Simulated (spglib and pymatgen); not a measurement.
```
Li3Ag
1.0
   -2.10913     2.10913     3.66859
    2.10913    -2.10913     3.66859
    2.10913     2.10913    -3.66859
Li Ag
3 1
Direct
  0.25000   0.75000   0.50000
  0.75000   0.25000   0.50000
  0.50000   0.50000   0.00000
  0.00000   0.00000   0.00000
```

Q: Find the space group, the conventional cell and the occupied Wyckoff positions.

A: Tetragonal, point group 4/mmm, Pearson symbol tI8; the primitive cell holds 4 atoms. Sites, in one of the equivalent choices of origin:

Space group I4/mmm (No. 139); a = b = 4.218 Å, c = 7.337 Å, α = β = γ = 90.00°

| atom | site | symmetry | x | y | z |
|---|---|---|---|---|---|
| Li | 4d | -4m2 | 0.0000 | 0.5000 | 0.2500 |
| Li | 2b | 4/mmm | 0.0000 | 0.0000 | 0.5000 |
| Ag | 2a | 4/mmm | 0.0000 | 0.0000 | 0.0000 |

Structure: Materials Project mp-976408, relaxed with DFT. Analysis: spglib and pymatgen, 0.01 Å.
